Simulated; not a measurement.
# TaZnAu in the AlB2 type: electron–phonon coupling and resistivity, part 3 of 4

Question: is the lattice of TaZnAu in the AlB2 type stable, and if so, what are its coupling constant and resistivity?

DFT PBE, scalar-relativistic, plane waves, PAW; PAW set soft_1.

So far. Step 4 (Relaxing tightly for phonons): The largest force is now zero by symmetry and the largest stress component 0.0032 GPa, small enough for phonons. Step 5 (Lattice stability: q 2×2×2, k 4×4×6): Among the solved wavevectors the lowest mode, translations apart, is 40.8 cm⁻¹, so these are real on this k mesh. The relaxed cell has a = 4.458, c = 2.889 Å (conventional setting).

The structure was built from a prototype and need not be the compound's stable phase.

## (6) Coupling and resistivity: q 2×2×2, k 4×4×6, scattering 8×8×8

A first run on coarse meshes.

The input, input.yaml:

```yaml
crystal:
  lattice:
    - [4.4583861708, 0.0, 0.0]
    - [-2.2291930854, 3.8610756838, 0.0]
    - [0.0, 0.0, 2.8893041196]
  atoms:
    - { symbol: Ta, position: [0.0, 0.0, 0.0] }
    - { symbol: Zn, position: [0.3333333333, 0.6666666667, 0.5] }
    - { symbol: Au, position: [0.6666666667, 0.3333333333, 0.5] }
kpoints:
  mp_grid: { grid: [4, 4, 6] }
hamiltonian:
  xc: pbe
  pseudopotentials: { kind: paw, paw: { folder: soft_1 } }
scf:
  occupations: { method: methfessel_paxton, width: 0.2 }
output:
  eigenvalues: true
phonons:
  method: dfpt
  qmesh: [2, 2, 2]
  temperatures: { t_max: 1000, t_step: 50 }
  qpath:
    path:
      - [[0.0, 0.0, 0.0], [0.5, 0.0, 0.0], [0.33333333, 0.33333333, 0.0], [0.0, 0.0, 0.0], [0.0, 0.0, 0.5], [0.5, 0.0, 0.5], [0.33333333, 0.33333333, 0.5], [0.0, 0.0, 0.5]]
      - [[0.5, 0.0, 0.5], [0.5, 0.0, 0.0]]
      - [[0.33333333, 0.33333333, 0.5], [0.33333333, 0.33333333, 0.0]]
    npoints: 10
  electrical_resistivity:
    mesh: [8, 8, 8]
    temperatures: [20.0, 50.0, 77.0, 100.0, 150.0, 200.0, 300.0, 400.0, 600.0, 800.0]
  superconductivity: { mesh: [8, 8, 8], eliashberg_equations: false }
  electron_occupations: "off"
```

On the command line:

```console
$ dft run input.yaml --threads 4 --pin off --max-ram 12288MiB --backend cpu --events-out ev --progress --plain --runs-dir out
```

Numbers of over 12 decimals in the logs are rounded to 6 here.

The log of the run:

```text
[...]
Crystal: 3 atoms, lattice volume = 49.737 Å³
Basis set: ecut = 420 eV, 987 PW (Γ), exchange–correlation on 60×60×40 points (8 copies of the dense FFT grid, shifted against one another)
Bands: 27, of which v1, the nominal top of the filled ones, is band 22 counted from 1 (21 counted from 0)
Symmetry: 12 space group operations
k-points: 16 of 96 (time reversal used)
[...]
SCF iter   1: F=—  HF=-26416.969520 eV  |F-HF|=—  |Δ(HF+E_count)|=         —  Δρ=3.43e-1  dr2=1.27e2  ethr=3.10e-3  ⟨swp⟩=5.0  Hψ=1759  notcnv=0
[...]
SCF iter  12: F=-26403.512790 eV  HF=-26403.512790 eV  |F-HF|=1.09e-11  |Δ(HF+E_count)|=  2.18e-11  S|Δr|=    0.00e0  Δρ=6.42e-8  dr2=1.13e-12  ethr=1.00e-12  ⟨swp⟩=8.0  Hψ=2096  notcnv=0
SCF 1 converged in 12 iterations: F = -26403.512790 eV  dr2 = 1.13e-12
[...]
SCF iter   5: F=-26403.512790 eV  HF=-26403.512790 eV  |F-HF|=7.28e-12  |Δ(HF+E_count)|=  7.28e-12  S|Δr|=    0.00e0  Δρ=7.58e-8  dr2=5.35e-12  ethr=1.00e-12  ⟨swp⟩=2.3  Hψ=1094  notcnv=0
SCF 2 converged in 5 iterations: F = -26403.512790 eV  dr2 = 5.35e-12
[...]
SCF iter   1: F=—  HF=-26416.969520 eV  |F-HF|=—  |Δ(HF+E_count)|=         —  Δρ=3.43e-1  dr2=1.27e2  ethr=3.10e-3  ⟨swp⟩=5.0  Hψ=1759  notcnv=0
[...]
SCF iter  12: F=-26403.512790 eV  HF=-26403.512790 eV  |F-HF|=1.09e-11  |Δ(HF+E_count)|=  2.18e-11  S|Δr|=    0.00e0  Δρ=6.43e-8  dr2=1.14e-12  ethr=1.00e-12  ⟨swp⟩=3.0  Hψ=1067  notcnv=0
SCF 3 converged in 12 iterations: F = -26403.512790 eV  dr2 = 1.14e-12
[...]
SCF converged after 12 iterations
[...]
Free energy (F): -26403.512790 eV
[...]
Internal energy: -26403.512365 eV  (E = F + TS)
E sigma→0 (E₀):  -26403.512684 eV
Entropy (-TS):   -0.000425 eV (-0.142 meV/atom)
Fermi energy:    17.613175 eV
[...]
--- Band table (eV; the first three rows and the last of 16) ---
  k-point 0: bands = [... 18 lower, 13.4398, 15.4910, 15.4910, 15.6580, 20.0446, 20.6075, 20.6075, 22.4100, ... 1 higher]
  k-point 1: bands = [... 18 lower, 12.8426, 16.3495, 16.3495, 16.6039, 19.3274, 19.3274, 20.3053, 22.6829, ... 1 higher]
  k-point 2: bands = [... 18 lower, 12.9813, 17.3499, 17.7013, 17.7013, 18.3772, 18.3772, 21.2735, 21.4731, ... 1 higher]
  k-point 15: bands = [... 18 lower, 14.3303, 16.0119, 16.0301, 16.6139, 17.4059, 19.2555, 20.8839, 21.8040, ... 1 higher]
[...]
ASR residual: 4.818e-5 → 0.000e0 eV/Å²; symmetrization residual: 4.099e-7 eV/Å²
  ASR residual per site (eV/Å²): 2.57e-5 2.96e-5 4.82e-5
  Γ frequencies (cm⁻¹): 0.00 0.00 0.00 69.50 101.49 125.38 125.38 219.28 219.28
--- Phonons (arbitrary-q DFPT): 4 irreducible q on the 2×2×2 mesh ---
[...]
interpolated dispersion: 93 rows × 9 modes
[...]
--- Electrical resistivity: potentials and phonons of a 2×2×2 supercell ---
  scattering by harmonic phonons alone, with no dipole-dipole term; scattering by other electrons, impurities, surfaces and spin disorder is left out, and so is spin–orbit coupling
  the resistivity is that of a variational response, whose dependence on the energy is improved iteratively
  at the Fermi level of each mesh (of a tensor a third of its trace):
           mesh   spin    states/(eV spin)  plasma energy (eV)         λ      λ_tr    ħω_log (meV)
          8×8×8                     0.8552              3.8785    0.4530    0.4864          11.641
          4×4×4                     0.9249              3.6113    0.4969    0.5437          12.051
  resistivity on the deck's mesh, µΩ·cm:
     T (K)       trace/3  mesh converged            xx            yy            zz    lowest order   relaxation time
     20.00     2.5089e-1              no     3.4466e-1     3.4466e-1     6.3364e-2       4.2696e-1         2.5450e-1
     50.00      4.7383e0              no      6.3563e0      6.3563e0      1.5025e0        5.5360e0          4.6489e0
     77.00      1.0694e1              no      1.4230e1      1.4230e1      3.6223e0        1.1504e1          1.0470e1
    100.00      1.5737e1              no      2.0885e1      2.0885e1      5.4392e0        1.6585e1          1.5405e1
    150.00      2.6292e1              no      3.4830e1      3.4830e1      9.2150e0        2.7425e1          2.5746e1
    200.00      3.6514e1              no      4.8352e1      4.8352e1      1.2839e1        3.8040e1          3.5764e1
    300.00      5.6310e1              no      7.4559e1      7.4560e1      1.9811e1        5.8760e1          5.5156e1
    400.00      7.5502e1              no      9.9987e1      9.9988e1      2.6530e1        7.9025e1          7.3954e1
    600.00      1.1270e2              no      1.4925e2      1.4925e2      3.9597e1        1.1868e2          1.1036e2
    800.00      1.4876e2              no      1.9686e2      1.9686e2      5.2570e1        1.5722e2          1.4569e2
  mean free path at 20 K (of a tensor a third of its trace): 1257 nm by what each carries, 930 by the Fermi surface alone
  Hall coefficient in a weak field at 20 K (a third of the trace): 1.183e-10 m³/C (how far it moves between the two finest meshes is not known); by each state's relaxation time: 1.101e-10 m³/C; by a constant relaxation time: 1.088e-10 m³/C
[...]
the resistivity times a path that all electrons share, by the Fermi surface of the deck's mesh alone (a third of the trace): 2.168e-15 Ω·m²
  not converged in the mesh (λ; λ_tr; the resistivity at 20 K by 22.57 %; the resistivity at 50 K by 37.62 %; the resistivity at 77 K by 45.92 %; the resistivity at 100 K by 49.03 %; the resistivity at 150 K by 51.34 %; the resistivity at 200 K by 52.44 %; the resistivity at 300 K by 53.33 %; the resistivity at 400 K by 52.77 %; the resistivity at 600 K by 49.40 %; the resistivity at 800 K by 46.11 %): between neighb [...]
  vibrations of 8 cells: unjudged by the run; compare a larger repeat
  the changes of the potential over all sites missed a rigid shift's by 0.00 % (the site terms' by 0.04 %)
  between the force constants' wavevectors the phonons are obtained by Fourier interpolation alone: phonons.electron_occupations is off
--- Superconductivity: potentials and phonons of a 2×2×2 supercell ---
  pairing by harmonic phonons, in the closed forms alone; spin fluctuations are left out, and so is spin–orbit coupling
           mesh         λ    ħω_log (meV)  μ* declared at (meV)
          8×8×8    0.4530          11.641               13.094
          4×4×4    0.4969          12.051               13.493
  λ by the species' shares of the modes' patterns: Ta 0.1987, Zn 0.1012, Au 0.1531
  transition temperature on the deck's mesh (K), isotropic and anisotropic, restricted to the Fermi surface (FSR) and over the full bandwidth (FBW), and the last with the density of states resolved in a narrower window:
        μ*   McMillan   Allen–Dynes      iso. FSR      iso. FBW    aniso. FSR    aniso. FBW  narrow window
      0.08      1.511         1.541             -             -             -             -              -
      0.10      1.075         1.095             -             -             -             -              -
      0.12      0.722         0.734             -             -             -             -              -
      0.13      0.576         0.586             -             -             -             -              -
      0.14      0.450         0.457             -             -             -             -              -
      0.16      0.255         0.258             -             -             -             -              -
      0.20      0.052         0.053             -             -             -             -              -
  not judged without the Eliashberg equations: between neighbouring meshes, the two finest first, λ moves by 9.69 %
  vibrations of 8 cells: unjudged by the run; compare a larger repeat
[...]
```

Run time: 45 s. Hardware: 4 threads of Intel Xeon Platinum 8488C (Sapphire Rapids), shared host; peak memory 0.77 GiB.

This step gave:

```yaml
resistivity_at_300_k: 56.31 μΩ cm, mean of the axes
coupling_constant_lambda: 0.453
density_of_states_at_the_fermi_level: 0.8552 states/eV a spin and cell
log_mean_phonon_energy_omega_log: 11.64 meV
transport_coupling_constant_lambda_tr: 0.4739, 0.4739, 0.5114 (xx, yy, zz)
drude_plasma_energy: 2.73, 2.73, 5.498 eV (xx, yy, zz)
resistivity_times_mean_free_path: 29.01, 29.01, 7.014 × 10⁻¹⁶ Ω m² (xx, yy, zz)
second_moment_phonon_energy_omega: 13.09 meV
```

Some points of the scattering mesh along the symmetry lines, up to three branches each (those of largest λ), at most 39 rows; the frequencies are those of the scattering step, which can differ from the solved and plainly interpolated ones; single rows converge slowly. Mode couplings:

```csv
q1,q2,q3,branch,ħω (meV),λ_q,half width (meV)
0.375,0.25,0,1,5.17,0.166,0.0119
0.375,0.25,0,3,9.11,0.151,0.0337
0.375,0.25,0,5,9.98,0.0989,0.0265
0,0,0.25,1,7.63,0.113,0.0176
0,0,0.25,2,7.63,0.113,0.0176
0,0,0.25,3,10.53,0.207,0.0617
0.375,0,0.5,4,15.41,0.203,0.129
0.375,0,0.5,5,15.73,0.121,0.0802
0.375,0,0.5,7,18.74,0.124,0.117
0,0,0.5,3,11.43,0.371,0.13
0,0,0.5,4,17.34,0.053,0.0428
0,0,0.5,6,18.6,0.345,0.321
0.5,0,0,1,5.06,0.254,0.0175
0.5,0,0,2,7,0.047,0.00619
0.5,0,0,5,9.98,0.159,0.0424
```

By its own test the run is not converged in the mesh. λ = 0.453 and 56.3 μΩ cm at 300 K. The run's own test puts 53 % between its two finest meshes on the component of the resistivity at 300 K that moves most, so it is not converged. By the run's own test λ moves by 10 % between its two finest scattering meshes.

## (7) Resistivity: q 3×3×2, k 6×6×8, scattering 8×8×12

The next rung changes the q mesh, which sets the reach of the force constants and couplings; the k mesh of the density and its response; the scattering mesh, which samples the Fermi surface.

Changes to input.yaml since step 6:

```diff
@@ -10,3 +10,3 @@
 kpoints:
-  mp_grid: { grid: [4, 4, 6] }
+  mp_grid: { grid: [6, 6, 8] }
 hamiltonian:
@@ -20,3 +20,3 @@
   method: dfpt
-  qmesh: [2, 2, 2]
+  qmesh: [3, 3, 2]
   temperatures: { t_max: 1000, t_step: 50 }
@@ -29,5 +29,4 @@
   electrical_resistivity:
-    mesh: [8, 8, 8]
+    mesh: [8, 8, 12]
     temperatures: [20.0, 50.0, 77.0, 100.0, 150.0, 200.0, 300.0, 400.0, 600.0, 800.0]
-  superconductivity: { mesh: [8, 8, 8], eliashberg_equations: false }
-  electron_occupations: "off"
+  superconductivity: { mesh: [8, 8, 12] }
```

The log of the run:

```text
[...]
Crystal: 3 atoms, lattice volume = 49.737 Å³
Basis set: ecut = 420 eV, 987 PW (Γ), exchange–correlation on 60×60×40 points (8 copies of the dense FFT grid, shifted against one another)
Bands: 27, of which v1, the nominal top of the filled ones, is band 22 counted from 1 (21 counted from 0)
Symmetry: 12 space group operations
k-points: 35 of 288 (time reversal used)
[...]
gaps at the Fermi level over the full bandwidth under μ* = 0.1, 1.857 K: 0.742 to 1.539 meV
[...]
not converged in the mesh (λ, the transition temperature): between neighbouring meshes, the two finest first, λ moves by 47.62 % and the anisotropic transition temperature over the full bandwidth at μ* = 0.13 by 85.84 %; converged means that the two finest part by at most 2.00 % and 5.00 %
  vibrations of 18 cells: unjudged by the run; compare a larger repeat
[...]
[key lines of the parts left out:]
SCF converged after 13 iterations
Free energy (F): -26403.491783 eV
Fermi energy:    17.695533 eV
```

Wall time 2.3 min (4 threads); peak memory 0.86 GiB.

Numbers from this step:

```
zero point energy                    : 0.06639 eV/cell
Debye temperature (second moment)    : 244 K
resistivity at 300 K                 : 99.03 μΩ cm, mean of the axes
coupling constant λ                  : 0.9127
density of states at the Fermi level : 1.152 states/eV a spin and cell
log mean phonon energy ħω_log        : 9.78 meV
transport coupling constant λ_tr     : 0.8594, 0.8594, 0.9758 (xx, yy, zz)
Drude plasma energy                  : 2.609, 2.609, 7.248 eV (xx, yy, zz)
resistivity times mean free path     : 29.63, 29.63, 4.341 × 10⁻¹⁶ Ω m² (xx, yy, zz)
second-moment phonon energy ħω₂      : 10.77 meV
```

By its own test the run is not converged in the mesh. λ = 0.913 and 99.0 μΩ cm at 300 K, against 0.453 and 56.3 in the run with q 2×2×2, k 4×4×6, scattering 8×8×8 (+101.5 % and +75.9 %). N(E_F) moves by +34.7 % and the coupling-weighted phonon energy by -17.7 %; λ goes as N/ω², which would give +99.1 % if the matrix elements stayed. The run's own test puts 91 % between its two finest meshes on the component of the resistivity at 300 K that moves most, more than that change. By the run's own test λ moves by 48 % between its two finest scattering meshes.

## (8) Coupling and resistivity: scattering mesh 12×12×20

The next rung changes the scattering mesh, which samples the Fermi surface.

Changes to input.yaml since step 7:

```diff
@@ -29,4 +29,4 @@
   electrical_resistivity:
-    mesh: [8, 8, 12]
+    mesh: [12, 12, 20]
     temperatures: [20.0, 50.0, 77.0, 100.0, 150.0, 200.0, 300.0, 400.0, 600.0, 800.0]
-  superconductivity: { mesh: [8, 8, 12] }
+  superconductivity: { mesh: [12, 12, 20] }
```

The log of the run:

```text
[...]
Crystal: 3 atoms, lattice volume = 49.737 Å³
Basis set: ecut = 420 eV, 987 PW (Γ), exchange–correlation on 60×60×40 points (8 copies of the dense FFT grid, shifted against one another)
Bands: 27, of which v1, the nominal top of the filled ones, is band 22 counted from 1 (21 counted from 0)
Symmetry: 12 space group operations
k-points: 35 of 288 (time reversal used)
[...]
0.13      6.989         7.373         6.996         6.977         7.614         7.569          7.569
      0.14      6.629         6.979         6.578         6.558         7.216         7.173          7.174
      0.16      5.922         6.212         5.773         5.752         6.449         6.409          6.413
      0.20      4.580         4.774         4.305         4.275         5.049         5.009          5.021
[...]
vibrations of 18 cells: unjudged by the run; compare a larger repeat
[...]
[key lines of the parts left out:]
SCF converged after 13 iterations
Free energy (F): -26403.491783 eV
Fermi energy:    17.695533 eV
```

It took 2.7 min on 4 threads; peak memory 1.2 GiB.

Numbers from this step:

```yaml
resistivity_at_300_k: 90.45 μΩ cm, mean of the axes
coupling_constant_lambda: 1.029
density_of_states_at_the_fermi_level: 1.216 states/eV a spin and cell
log_mean_phonon_energy_omega_log: 9.592 meV
transport_coupling_constant_lambda_tr: 0.9243, 0.9243, 1.05 (xx, yy, zz)
drude_plasma_energy: 2.813, 2.813, 6.98 eV (xx, yy, zz)
resistivity_times_mean_free_path: 25.16, 25.16, 4.71 × 10⁻¹⁶ Ω m² (xx, yy, zz)
second_moment_phonon_energy_omega: 10.55 meV
```

By its own test the run is not converged in the mesh. λ = 1.03 and 90.5 μΩ cm at 300 K, against 0.913 and 99.0 in the run with q 3×3×2, k 6×6×8, scattering 8×8×12 (+12.7 % and -8.7 %). The run's own test puts 42 % between its two finest meshes on the component of the resistivity at 300 K that moves most, more than that change. By the run's own test λ moves by 17 % between its two finest scattering meshes.

## (9) Resistivity: q 3×3×3, k 9×9×9, scattering 12×12×16

The next rung changes the q mesh, which sets the reach of the force constants and couplings; the k mesh of the density and its response; the scattering mesh, which samples the Fermi surface; the phonon self-energy between the q points, now taken in.

Changes to input.yaml since step 8:

```diff
@@ -10,3 +10,3 @@
 kpoints:
-  mp_grid: { grid: [6, 6, 8] }
+  mp_grid: { grid: [9, 9, 9] }
 hamiltonian:
@@ -20,3 +20,3 @@
   method: dfpt
-  qmesh: [3, 3, 2]
+  qmesh: [3, 3, 3]
   temperatures: { t_max: 1000, t_step: 50 }
@@ -29,4 +29,4 @@
   electrical_resistivity:
-    mesh: [12, 12, 20]
+    mesh: [12, 12, 16]
     temperatures: [20.0, 50.0, 77.0, 100.0, 150.0, 200.0, 300.0, 400.0, 600.0, 800.0]
-  superconductivity: { mesh: [12, 12, 20] }
+  superconductivity: { mesh: [12, 12, 16] }
```

The log of the run:

```text
[...]
Crystal: 3 atoms, lattice volume = 49.737 Å³
Basis set: ecut = 420 eV, 987 PW (Γ), exchange–correlation on 60×60×40 points (8 copies of the dense FFT grid, shifted against one another)
Bands: 27, of which v1, the nominal top of the filled ones, is band 22 counted from 1 (21 counted from 0)
Symmetry: 12 space group operations
k-points: 60 of 729 (time reversal used)
[...]
0.13      5.245         5.459         5.084         5.054         5.416         5.364          5.366
      0.14      4.879         5.070         4.680         4.652         5.015         4.968          4.970
      0.16      4.176         4.327         3.921         3.894         4.259         4.218          4.222
      0.20      2.900         2.991         2.611         2.580         2.944         2.909          2.918
[...]
vibrations of 27 cells: unjudged by the run; compare a larger repeat
[...]
[key lines of the parts left out:]
SCF converged after 13 iterations
Free energy (F): -26403.476235 eV
Fermi energy:    17.599393 eV
```

Elapsed: 11 min, on 4 threads; peak memory 7.2 GiB; 43 min of CPU time.

Numbers from this step:

```yaml
zero_point_energy: 0.06737 eV/cell
highest_frequency_solved_or_plainly_interpolated: 226.7 cm⁻¹
debye_temperature_second_moment: 246 K
resistivity_at_300_k: 81.39 μΩ cm, mean of the axes
coupling_constant_lambda: 0.8395
density_of_states_at_the_fermi_level: 1.226 states/eV a spin and cell
log_mean_phonon_energy_omega_log: 10.69 meV
transport_coupling_constant_lambda_tr: 0.804, 0.804, 0.9208 (xx, yy, zz)
drude_plasma_energy: 2.79, 2.79, 7.447 eV (xx, yy, zz)
resistivity_times_mean_free_path: 25.77, 25.77, 4.268 × 10⁻¹⁶ Ω m² (xx, yy, zz)
second_moment_phonon_energy_omega: 11.84 meV
```

(Continued in part 4 of 4.)

[Logs are printed without paths, hosts, clocks, repeated set-up lines and the standing remarks that a program may print on its own settings, such as how far it seeks lower states.]

[Hosts, paths, dates, database ids (printed as entryN), source tags and the programs' standing remarks are cut or masked in the printed files.]
